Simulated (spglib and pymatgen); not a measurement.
Simulated powder pattern, Cu Kα1, λ = 1.54056 Å (kinematic, ideal powder, no thermal factors, no anomalous dispersion; the 14 strongest lines at most, above 1 %, up to 2θ = 90°):

```json
[
 {"2θ (°)": "22.33", "I/Imax (%)": "11"},
 {"2θ (°)": "26.70", "I/Imax (%)": "37"},
 {"2θ (°)": "31.68", "I/Imax (%)": "100"},
 {"2θ (°)": "31.89", "I/Imax (%)": "62"},
 {"2θ (°)": "37.62", "I/Imax (%)": "9.3"},
 {"2θ (°)": "39.10", "I/Imax (%)": "12"},
 {"2θ (°)": "39.46", "I/Imax (%)": "8.7"},
 {"2θ (°)": "41.89", "I/Imax (%)": "28"},
 {"2θ (°)": "45.57", "I/Imax (%)": "38"},
 {"2θ (°)": "53.46", "I/Imax (%)": "9.5"},
 {"2θ (°)": "56.42", "I/Imax (%)": "19"},
 {"2θ (°)": "56.56", "I/Imax (%)": "23"},
 {"2θ (°)": "66.17", "I/Imax (%)": "19"},
 {"2θ (°)": "75.34", "I/Imax (%)": "11"}
]
```

Q: Which structure gives this pattern?
A. FePO4, P6₄22 (No. 181), a = b = 5.3138 Å, c = 11.7111 Å, α = β = 90.00°, γ = 120.00°
B. Fe2B2O5, P-1 (No. 2), a = 3.2118 Å, b = 6.1798 Å, c = 9.3022 Å, α = 104.31°, β = 90.26°, γ = 91.56°
C. BaFeO3, P6₃/mmc (No. 194), a = b = 5.6445 Å, c = 13.6905 Å, α = β = 90.00°, γ = 120.00°
D. Ba(AsO3)2, C2/c (No. 15), a = 7.3836 Å, b = 17.8511 Å, c = 5.0003 Å, α = γ = 90.00°, β = 128.56°

A: C, BaFeO3, P6₃/mmc (No. 194), a = b = 5.6445 Å, c = 13.6905 Å, α = β = 90.00°, γ = 120.00°

Other candidates: FePO4, DFT-relaxed, Materials Project mp-19752; Ba(AsO3)2, DFT-relaxed, Materials Project mp-1105233; Fe2B2O5, DFT-relaxed, Materials Project mp-19333.

Coordinates from mp-1192651 of the Materials Project (computed, not measured). Worked out with spglib and pymatgen to 0.01 Å.
